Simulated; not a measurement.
## pyrazine, between Ir atomic chains

Wanted: the relaxed junction, T(E), conductance and thermopower.

Calculated with an electronic-structure code; DFT PBE, plane waves, PAW; relaxation of a junction, electrodes held but for their tips, in the first sound run; inputs show where later runs differ.

## 1. Starting point

The cell holds 22 atoms: 12 Ir, 2 N, 4 C and 4 H. Its edges and angles: a = 10.630 Å, b = 7.000 Å, c = 32.672 Å, α = 90.0°, β = 90.0°, γ = 90.0°. Electrodes: Ir atomic chain; the apex atoms were set 7.372 Å apart; the free molecule is c1cnccn1. Regions: lower lead, 6 atoms (6 Ir); bridge, 10 atoms (2 N, 4 C and 4 H); upper lead, 6 atoms (6 Ir). Vacuum lies along a and b. The structure is stacked along c, and the current runs across the ab planes.

## 2. Relaxing the junction

The bridge and the electrodes' tips relax, while 8 atoms stay at the lead's spacing, so that the ends still repeat as a lead. A lower cutoff serves here, since only the geometry is wanted.

input.yaml reads:

```yaml
crystal:
  lattice:
    - [10.63, 0.0, 0.0]
    - [0.0, 7.0, 0.0]
    - [0.0, 0.0, 32.672449592]
  atoms:
    - { symbol: Ir, position: [0.500000019, 0.499983405, 0.0], spin: 1.0 }
    - { symbol: Ir, position: [0.500000019, 0.499983405, 0.070395701], spin: 1.0 }
    - { symbol: Ir, position: [0.500000019, 0.499983405, 0.140791402], spin: 1.0 }
    - { symbol: Ir, position: [0.500000019, 0.499983405, 0.211187104], spin: 1.0 }
    - { symbol: Ir, position: [0.500000019, 0.499983405, 0.281582805], spin: 1.0 }
    - { symbol: Ir, position: [0.500000019, 0.499983405, 0.351978506], spin: 1.0 }
    - { symbol: "N", position: [0.500000015, 0.499998553, 0.421407032] }
    - { symbol: C, position: [0.39257688, 0.500003281, 0.443603824] }
    - { symbol: C, position: [0.392577013, 0.5000031, 0.486000468] }
    - { symbol: "N", position: [0.500000092, 0.499998925, 0.508197267] }
    - { symbol: C, position: [0.607423235, 0.500004673, 0.486000488] }
    - { symbol: C, position: [0.607423141, 0.500003512, 0.443603824] }
    - { symbol: H, position: [0.305669169, 0.500016595, 0.426256501] }
    - { symbol: H, position: [0.305669328, 0.500015724, 0.50334763] }
    - { symbol: H, position: [0.694330505, 0.500016234, 0.503347955] }
    - { symbol: H, position: [0.694330831, 0.500015088, 0.4262566] }
    - { symbol: Ir, position: [0.500000019, 0.499983405, 0.577625793], spin: 1.0 }
    - { symbol: Ir, position: [0.500000019, 0.499983405, 0.648021494], spin: 1.0 }
    - { symbol: Ir, position: [0.500000019, 0.499983405, 0.718417195], spin: 1.0 }
    - { symbol: Ir, position: [0.500000019, 0.499983405, 0.788812896], spin: 1.0 }
    - { symbol: Ir, position: [0.500000019, 0.499983405, 0.859208598], spin: 1.0 }
    - { symbol: Ir, position: [0.500000019, 0.499983405, 0.929604299], spin: 1.0 }
magnetization:
  spin_polarized: true
kpoints:
  mp_grid: { grid: [1, 1, 1] }
scf:
  occupations: { method: fermi_dirac, width: 0.1 }
hamiltonian:
  xc: pbe
relax:
  constraints: [{ sites: [0, 1, 2, 3, 18, 19, 20, 21] }]
  f_tol: 0.07
  max_steps: 30
basis:
  ecutwfc: "340 eV"
```

Started as:

```
dft run input.yaml --threads 8 --pin off --max-ram 16384MiB --backend cpu --events-out ev --progress --plain --runs-dir out
```

Numbers of over 12 decimals in the logs are rounded to 6 here.

Output:

```text
Warning: the atoms were moved onto the symmetric positions of the space group found under crystal.symmetry.tolerance 1.0e-5 (fractional; no operation is sought that the atoms, as they stand in a round, miss by more than twice it, and no atom is moved by as much as it), and the run uses the moved positions. Before a round's move an operation carried an atom to 1.19e-5 Å from where it should land, the largest such dist [...]
Warning: at least one further symmetry operation maps every atom of the structure, as the run holds it, onto an atom to within 4.30e-5 (fractional), and is not used: no operation is sought that the atoms, as the run holds them, miss by more than 2.00e-5, twice crystal.symmetry.tolerance (1.0e-5). The run uses 4 unitary operations. The run imposes no operation that its atoms and lattice do not hold. Figures that only  [...]
Warning: basis.ecutwfc = 340 eV is below the records' recommended 420 eV, and the density's cutoff is lower with it unless basis.ecutrho_ratio is high enough to keep the records' density cutoff: compare with a run at a higher cutoff
Engine: dft, aarch64-unknown-linux-gnu
Pseudopotentials: kind: paw
Pseudopotential: Ir, paw, valence charge 17, recommended cutoff 420 eV (normal), Ir.paw
Pseudopotential: N, paw, valence charge 5, recommended cutoff 420 eV (normal), N.paw
Pseudopotential: C, paw, valence charge 4, recommended cutoff 420 eV (normal), C.paw
Pseudopotential: H, paw, valence charge 1, recommended cutoff 420 eV (normal), H.paw
Functional definition: PBE
  parameter kappa = 0.804
  parameter beta = 0.066725
  exchange = pbe_x(kappa = kappa, mu = beta*pi^2/3)
  correlation = pbe_c(beta = beta)
Crystal: 22 atoms, lattice volume = 2431.157 Å³
Basis set: ecut = 340 eV, 34693 PW (Γ), exchange–correlation on 128×90×400 points (8 copies of the dense FFT grid, shifted against one another)
Bands: 148, of which v1, the nominal top of the filled ones, is band 117 counted from 1 (116 counted from 0)
Symmetry: 4 space group operations
Space group: Pmm2 (ITA 25), of the structure as read, at distance tolerance 1.3e-4 Å
Magnetic group: BNS 25.57 (UNI 155), of the structure as read, at distance tolerance 1.3e-4 Å
k-points: 1
Non-local potential: Ir, projectors of the file, l = 0: 3, l = 1: 2, l = 2: 2, l = 3: 1
Non-local potential: N, projectors of the file, l = 0: 2, l = 1: 2, l = 2: 1
Non-local potential: C, projectors of the file, l = 0: 2, l = 1: 2, l = 2: 1
Non-local potential: H, projectors of the file, l = 0: 2, l = 1: 1
PAW form: soft (Blöchl's): semilocal exchange-correlation on the pseudo side does not see the compensation charge
PAW one-centre angular grid: Ir, 590 points (default); XC on 64 Gauss nodes
PAW one-centre angular grid: N, 110 points (default); XC on 64 Gauss nodes
PAW one-centre angular grid: C, 110 points (default); XC on 64 Gauss nodes
PAW one-centre angular grid: H, 110 points (default); XC on 64 Gauss nodes
Initial density: superposition of atomic densities (neutral atoms: chi_scale 0, normalization atom)
Starting moments: Σ|m| = 12 μB on 12 of 22 sites
Initial wavefunctions: pseudopotential atomic-orbital guess
Functional: x = pbe(κ = 0.804, μ = 0.219515), c = pbe(β = 0.066725)
SCF iter   1: F=—  HF=-145011.628706 eV  |F-HF|=—  |Δ(HF+E_count)|=         —  Δρ=1.66e-2 (↑1.66e-2 ↓1.45e-2)  dr2=2.98e1  dr2_m=7.02e-1  M=11.604 μB ∫|m|=11.632 μB  β_m=0.30  ethr=3.10e-3  ⟨swp⟩=8.0  Hψ=1243  notcnv=0  defer=3
Mixer restart at iter 1: flushing history
preconditioner: auto → LDOS  [metal: Δε(μ)=0.056 eV  Ē_g=5.568 eV  σ=0.100 eV  W_gap=0.14  n_scr=244 (ndim 8)  ℏωp=8.7 eV  f_vac=0.719  D(μ)=29.06/eV (n_scr^D=132)]
spin=Collinear: LDOS preconditioning applied to the charge; magnetization (m = ρ↑ − ρ↓) channel mixes plain (no charge-response kernel on spin).
SCF iter   2: F=—  HF=-145010.293954 eV  |F-HF|=—  |Δ(HF+E_count)|=    1.33e0  Δρ=1.03e-2 (↑1.03e-2 ↓8.92e-3)  dr2=8.46e0  dr2_m=3.68e-1  M=10.898 μB ∫|m|=11.146 μB  β_m=0.51  ethr=3.10e-3  ⟨swp⟩=2.0  Hψ=532  notcnv=0  defer=10
SCF iter   3: F=—  HF=-145011.656140 eV  |F-HF|=—  |Δ(HF+E_count)|=    1.36e0  Δρ=2.33e-3 (↑2.33e-3 ↓1.84e-3)  dr2=1.61e-1  dr2_m=3.82e-2  M=9.995 μB ∫|m|=10.319 μB  β_m=0.59  ethr=3.10e-3  ⟨swp⟩=3.0  Hψ=502  notcnv=0  defer=10
SCF iter   4: F=—  HF=-145012.041372 eV  |F-HF|=—  |Δ(HF+E_count)|=         —  Δρ=2.24e-3 (↑2.05e-3 ↓2.24e-3)  dr2=8.85e-2  dr2_m=8.75e-2  M=8.748 μB ∫|m|=9.049 μB  β_m=0.59  ethr=6.89e-5  ⟨swp⟩=2.0  Hψ=526  notcnv=0  defer=12
SCF iter   5: F=—  HF=-145012.095337 eV  |F-HF|=—  |Δ(HF+E_count)|=   5.40e-2  Δρ=1.35e-3 (↑1.17e-3 ↓1.35e-3)  dr2=3.74e-2  dr2_m=3.21e-2  M=8.423 μB ∫|m|=8.724 μB  β_m=0.80  ethr=3.78e-5  ⟨swp⟩=2.5  Hψ=445  notcnv=0  defer=14
SCF iter   6: F=—  HF=-145012.120755 eV  |F-HF|=—  |Δ(HF+E_count)|=   2.54e-2  Δρ=4.26e-4 (↑3.97e-4 ↓4.26e-4)  dr2=1.32e-2  dr2_m=2.18e-3  M=7.932 μB ∫|m|=8.283 μB  β_m=0.69  ethr=1.60e-5  ⟨swp⟩=2.0  Hψ=469  notcnv=0  defer=14
SCF iter   7: F=—  HF=-145012.119312 eV  |F-HF|=—  |Δ(HF+E_count)|=   1.44e-3  Δρ=1.98e-4 (↑1.82e-4 ↓1.98e-4)  dr2=1.19e-3  dr2_m=6.20e-4  M=7.833 μB ∫|m|=8.196 μB  β_m=0.74  ethr=5.62e-6  ⟨swp⟩=2.0  Hψ=516  notcnv=0  defer=14
SCF iter   8: F=—  HF=-145012.120654 eV  |F-HF|=—  |Δ(HF+E_count)|=   1.34e-3  Δρ=1.00e-4 (↑8.58e-5 ↓1.00e-4)  dr2=1.57e-4  dr2_m=1.69e-4  M=7.773 μB ∫|m|=8.153 μB  β_m=0.86  ethr=5.08e-7  ⟨swp⟩=2.0  Hψ=503  notcnv=0  defer=14
SCF iter   9: F=—  HF=-145012.427728 eV  |F-HF|=—  |Δ(HF+E_count)|=         —  Δρ=3.53e-3 (↑3.28e-3 ↓3.53e-3)  dr2=4.65e-2  dr2_m=2.43e-1  M=8.581 μB ∫|m|=8.853 μB  β_m=1.00  ethr=6.69e-8  ⟨swp⟩=2.0  Hψ=537  notcnv=0  defer=14  κ⁻¹=1.8e-5(r=6)
SCF iter  10: F=—  HF=-145012.102781 eV  |F-HF|=—  |Δ(HF+E_count)|=   3.25e-1  Δρ=3.08e-3 (↑2.84e-3 ↓3.08e-3)  dr2=8.83e-2  dr2_m=1.76e-1  M=8.520 μB ∫|m|=8.745 μB  β_m=0.86  ethr=2.14e-5  ⟨swp⟩=2.0  Hψ=553  notcnv=0  defer=14
SCF iter  11: F=—  HF=-145012.127611 eV  |F-HF|=—  |Δ(HF+E_count)|=   2.48e-2  Δρ=8.54e-4 (↑6.62e-4 ↓8.54e-4)  dr2=6.76e-2  dr2_m=6.95e-3  M=7.603 μB ∫|m|=7.976 μB  β_m=0.86  ethr=2.14e-5  ⟨swp⟩=2.0  Hψ=620  notcnv=0  defer=14
SCF iter  12: F=—  HF=-145012.123547 eV  |F-HF|=—  |Δ(HF+E_count)|=   4.06e-3  Δρ=4.28e-4 (↑4.28e-4 ↓4.13e-4)  dr2=1.95e-2  dr2_m=1.71e-3  M=7.646 μB ∫|m|=8.020 μB  β_m=0.75  ethr=2.14e-5  ⟨swp⟩=2.0  Hψ=516  notcnv=0  defer=14
SCF iter  13: F=—  HF=-145012.120398 eV  |F-HF|=—  |Δ(HF+E_count)|=   3.15e-3  Δρ=1.80e-4 (↑1.71e-4 ↓1.80e-4)  dr2=1.08e-3  dr2_m=5.28e-4  M=7.716 μB ∫|m|=8.090 μB  β_m=0.73  ethr=8.33e-6  ⟨swp⟩=2.0  Hψ=495  notcnv=0  defer=14
[...]
SCF 3 converged in 7 iterations: F = -145012.161689 eV  dr2 = 9.80e-6
relax step   3: F+E_penalty+E_count = -145012.16168939 eV  Δ(F+E_penalty+E_count) = -1.298e-2 eV  max|allowed force component| = 9.195e-2 eV/Å  Δτ_max = 0.0169 Å  (7 SCF iters, dr2 threshold 1.76e-5 eV, accepted)
SCF iter   1: F=—  HF=-145012.162780 eV  |F-HF|=—  |Δ(HF+E_count)|=         —  Δρ=1.17e-4 (↑1.17e-4 ↓1.13e-4)  dr2=2.04e-3  dr2_m=3.55e-5  M=7.719 μB ∫|m|=8.141 μB  β_m=0.65  ethr=5.95e-6  ⟨swp⟩=2.5  Hψ=555  notcnv=0  defer=14
preconditioner: auto → LDOS  [metal: Δε(μ)=0.084 eV  Ē_g=5.475 eV  σ=0.100 eV  W_gap=0.21  n_scr=116 (ndim 8)  ℏωp=8.7 eV  f_vac=0.739  D(μ)=28.42/eV (n_scr^D=124)]
spin=Collinear: LDOS preconditioning applied to the charge; magnetization (m = ρ↑ − ρ↓) channel mixes plain (no charge-response kernel on spin).
SCF iter   2: F=—  HF=-145012.162471 eV  |F-HF|=—  |Δ(HF+E_count)|=   3.10e-4  Δρ=4.23e-5 (↑4.23e-5 ↓3.63e-5)  dr2=1.32e-4  dr2_m=8.49e-6  M=7.727 μB ∫|m|=8.145 μB  β_m=0.46  ethr=8.74e-7  ⟨swp⟩=2.0  Hψ=469  notcnv=0  defer=14
SCF iter   3: F=—  HF=-145012.162469 eV  |F-HF|=—  |Δ(HF+E_count)|=   1.42e-6  Δρ=2.37e-5 (↑2.37e-5 ↓1.82e-5)  dr2=2.62e-5  dr2_m=4.72e-6  M=7.728 μB ∫|m|=8.147 μB  β_m=0.53  ethr=5.63e-8  ⟨swp⟩=2.0  Hψ=462  notcnv=0  defer=14
SCF iter   4: F=—  HF=-145012.162475 eV  |F-HF|=—  |Δ(HF+E_count)|=   6.26e-6  Δρ=1.03e-5 (↑1.03e-5 ↓1.03e-5)  dr2=1.66e-6  dr2_m=2.03e-6  M=7.731 μB ∫|m|=8.149 μB  β_m=0.61  ethr=1.12e-8  ⟨swp⟩=1.5  Hψ=314  notcnv=0  defer=14
SCF iter   5: F=—  HF=-145012.162477 eV  |F-HF|=—  |Δ(HF+E_count)|=   2.10e-6  Δρ=6.28e-6 (↑5.70e-6 ↓6.28e-6)  dr2=4.68e-7  dr2_m=7.10e-7  M=7.732 μB ∫|m|=8.151 μB  β_m=0.76  ethr=7.09e-10  ⟨swp⟩=2.0  Hψ=492  notcnv=0  defer=14
SCF iter   6: F=—  HF=-145012.162478 eV  |F-HF|=—  |Δ(HF+E_count)|=   7.56e-7  Δρ=3.15e-6 (↑3.15e-6 ↓2.56e-6)  dr2=2.64e-7  dr2_m=1.42e-7  M=7.734 μB ∫|m|=8.152 μB  β_m=0.77  ethr=2.00e-10  ⟨swp⟩=2.0  Hψ=551  notcnv=0  defer=14
SCF iter   7: F=—  HF=-145012.162478 eV  |F-HF|=—  |Δ(HF+E_count)|=   1.31e-7  Δρ=1.38e-6 (↑1.38e-6 ↓1.22e-6)  dr2=6.20e-8  dr2_m=2.83e-8  M=7.734 μB ∫|m|=8.153 μB  β_m=0.81  ethr=1.13e-10  ⟨swp⟩=2.0  Hψ=534  notcnv=0  defer=14
SCF iter   8: F=—  HF=-145012.162478 eV  |F-HF|=—  |Δ(HF+E_count)|=   5.14e-8  Δρ=1.35e-6 (↑5.01e-7 ↓1.35e-6)  dr2=1.23e-7  dr2_m=1.43e-8  M=7.735 μB ∫|m|=8.153 μB  β_m=0.81  ethr=2.65e-11  ⟨swp⟩=2.0  Hψ=502  notcnv=0  defer=14
SCF iter   9: F=-145012.162478 eV  HF=-145012.162478 eV  |F-HF|=1.98e-8  |Δ(HF+E_count)|=   1.06e-8  Δρ=5.11e-7 (↑1.78e-7 ↓5.11e-7)  dr2=2.24e-8  dr2_m=1.84e-9  M=7.735 μB ∫|m|=8.153 μB  ethr=2.65e-11  ⟨swp⟩=2.0  Hψ=796  notcnv=0
SCF 4 converged in 9 iterations: F = -145012.162478 eV  dr2 = 2.24e-8
relax step   4: F+E_penalty+E_count = -145012.16247838 eV  Δ(F+E_penalty+E_count) = -7.890e-4 eV  max|allowed force component| = 3.439e-2 eV/Å  Δτ_max = 0.0044 Å  (9 SCF iters, accepted)
an SCF from ferrimagnetic starting moments (1.00, 1.00, 1.00, 1.00, -1.00, -1.00, 0.00, 0.00, 0.00, 0.00, 0.00, 0.00, 0.00, 0.00, 0.00, 0.00, 1.00, 1.00, 1.00, 1.00, 1.00, 1.00 Bohr magnetons, atom by atom) was not made, so that it is not known whether that order lies lower: the deck asks for what bars it, or types moments that do (magnetization.spin_polarized, in the input reference, names some of the keys), or the  [...]
SCF converged after 9 iterations
Magnetization: 7.7346 μB (120.8673 up, 113.1327 down)
Absolute magnetization: 8.1472 μB (∫|ρ↑−ρ↓|, with the PAW one-centre terms)
Spin contamination: 0.1152 ħ² per cell (⟨S²⟩ above its minimum at these occupations)
Per-site moments (μB) at R_I (Å): [(0.335143, 0.948750), (0.565332, 0.948750), (0.462456, 0.948750), (0.235340, 0.948750), (0.509381, 0.949389), (0.657386, 0.916255), (-0.015482, 0.565375), (-0.00105448, 0.450145), (-0.00105448, 0.450145), (-0.015482, 0.565375), (-0.00105448, 0.450145), (-0.00105448, 0.450145), (0.000340333, 0.450145), (0.000340333, 0.450145), (0.000340333, 0.450145), (0.000340333, 0.450145), (0.657386, 0.916255), (0.509381, 0.949389), (0.235340, 0.948750), (0.462456, 0.948750), (0.565332, 0.948750), (0.335143, 0.948750)]
Free energy (F): -145012.162478 eV
Harris-Foulkes:  -145012.162478 eV  (|F-HF|=1.98e-8)
Internal energy: -145011.212829 eV  (E = F + TS)
E sigma→0 (E₀):  -145011.687653 eV
Entropy (-TS):   -0.949650 eV (-43.166 meV/atom)
Fermi energy:    -2.933896 eV
--- Per-component energies (eV) ---
  E_band       = -6865.498724
  E_kinetic    = 8103.440414
  E_local      = -69157.248375  (includes V_loc(G=0)·N_el)
  E_nonlocal   = 1120.865543
  E_hartree    = 29944.533891
  E_xc         = -3504.235684
  E_vxc        = -3954.235922  (∫ρ·V_xc dr)
  E_paw        = -111345.237957  (= ΣΔE_a)
  E_vpaw       = -2867.385730  (= ΣTr[D̂ρ^β])
  E_aug_tail   = -0.001669  (compensation charges beyond the density's cutoff)
  E_ewald      = -173.328990
  E_smearing   = -0.949650  (= −TS)
  E_closure    = -0.000000  (closes the sum)
  Σ components = -145012.162478   (vs F -145012.162478, Δ=0.00e0)
--- Forces (eV/Å), atoms counted from 1 ---
  atom   1  Ir    -0.00000000     0.00001670    -0.21116362
  atom   2  Ir     0.00000000    -0.00004724    -0.26753098
  atom   3  Ir     0.00000000     0.00009144     0.16428947
  atom   4  Ir     0.00000000    -0.00009570     0.86114327
  atom   5  Ir     0.00000000     0.00007895    -0.00615181
  atom   6  Ir     0.00000000    -0.00011978     0.00288307
  atom   7  N      0.00000000     0.00062853     0.00132254
  atom   8  C      0.00102643    -0.00055287     0.03439168
  atom   9  C      0.00102643    -0.00055287    -0.03439168
  atom  10  N     -0.00000000     0.00062853    -0.00132254
  atom  11  C     -0.00102643    -0.00055287    -0.03439168
  atom  12  C     -0.00102643    -0.00055287     0.03439168
  atom  13  H      0.00584215     0.00027664     0.00568380
  atom  14  H      0.00584215     0.00027664    -0.00568380
  atom  15  H     -0.00584215     0.00027664    -0.00568380
  atom  16  H     -0.00584215     0.00027664     0.00568380
  atom  17  Ir     0.00000000    -0.00011978    -0.00288307
  atom  18  Ir     0.00000000     0.00007895     0.00615181
  atom  19  Ir     0.00000000    -0.00009570    -0.86114327
  atom  20  Ir     0.00000000     0.00009144    -0.16428947
  atom  21  Ir     0.00000000    -0.00004724     0.26753098
  atom  22  Ir     0.00000000     0.00001670     0.21116362
  max |Σ_I F_I| component: 8.50e-7 eV/Å
--- Relaxed structure (4 steps of the walk, 4 accepted, 0 SCFs on fresh bases) ---
  F+E_penalty+E_count = -145012.16247838 eV   max|allowed force component| = 3.439e-2 eV/Å
  atoms:
    - { symbol: Ir, position: [0.5, 0.499983, 4.227272751541636e-9] }
    - { symbol: Ir, position: [0.5, 0.499983, 0.070396] }
    - { symbol: Ir, position: [0.5, 0.499983, 0.140791] }
    - { symbol: Ir, position: [0.5, 0.499983, 0.211187] }
    - { symbol: Ir, position: [0.5, 0.499985, 0.281989] }
    - { symbol: Ir, position: [0.5, 0.499992, 0.352432] }
    - { symbol: N, position: [0.5, 0.499987, 0.420417] }
    - { symbol: C, position: [0.392431, 0.499996, 0.443546] }
    - { symbol: C, position: [0.392431, 0.499996, 0.486058] }
    - { symbol: N, position: [0.5, 0.499987, 0.509187] }
    - { symbol: C, position: [0.607569, 0.499996, 0.486058] }
    - { symbol: C, position: [0.607569, 0.499996, 0.443546] }
    - { symbol: H, position: [0.303592, 0.499977, 0.426809] }
    - { symbol: H, position: [0.303592, 0.499977, 0.502795] }
    - { symbol: H, position: [0.696408, 0.499977, 0.502795] }
    - { symbol: H, position: [0.696408, 0.499977, 0.426809] }
    - { symbol: Ir, position: [0.5, 0.499992, 0.577172] }
    - { symbol: Ir, position: [0.5, 0.499985, 0.647615] }
    - { symbol: Ir, position: [0.5, 0.499983, 0.718417] }
    - { symbol: Ir, position: [0.5, 0.499983, 0.788813] }
    - { symbol: Ir, position: [0.5, 0.499983, 0.859209] }
    - { symbol: Ir, position: [0.5, 0.499983, 0.929604] }
```

Run time: 38 s. Hardware: 8 threads of Arm Neoverse V2, shared host; peak memory 2.1 GiB; 4.4 min of CPU time.

The steps of the relaxation:

```
step  energy less that of the first step (eV)  largest force component (eV/Å)
   1                                   0.0000                          0.9388
   2                                  -0.0278                          0.5304
   3                                  -0.0408                          0.0919
   4                                  -0.0416                          0.0344
```

The run keeps the 4 symmetry operations that it works with, so distortions that break them were not tested.

The atoms that moved most (Å):

```
atom      dx     dy      dz  length
 N10   0.000  0.000   0.032   0.032
  N7   0.000  0.000  -0.032   0.032
 H15   0.022  0.000  -0.018   0.029
 H13  -0.022  0.000   0.018   0.029
 H16   0.022  0.000   0.018   0.029
 H14  -0.022  0.000  -0.018   0.029
 Ir6   0.000  0.000   0.015   0.015
Ir17   0.000  0.000  -0.015   0.015
```

This step gave:

```yaml
energy_at_zero_smearing: -145011.6877 eV
total_moment: 7.735 μB
absolute_moment: 8.147 μB
```

Site moment by atom:

```
atom  site moment (μB)
 Ir1             0.335
 Ir2             0.565
 Ir3             0.462
 Ir4             0.235
 Ir5             0.509
 Ir6             0.657
  N7            -0.015
  C8            -0.001
  C9            -0.001
 N10            -0.015
 C11            -0.001
 C12            -0.001
 H13             0.000
 H14             0.000
 H15             0.000
 H16             0.000
Ir17             0.657
Ir18             0.509
Ir19             0.235
Ir20             0.462
Ir21             0.565
Ir22             0.335
```

The largest force component on a free atom ends at 0.034 eV/Å, under the limit of 0.07. The apex atoms end 7.34 Å apart, and their nearest bridge atoms lie at 2.22 Å (Ir–N) and 2.22 Å (Ir–N).

(Part 1 of 4 ends here.)

[Logs are printed without paths, hosts, clocks, repeated set-up lines and the standing remarks that a program may print on its own settings, such as how far it seeks lower states.]

[Hosts, paths, dates, database ids (printed as entryN), source tags and the programs' standing remarks are cut or masked in the printed files.]
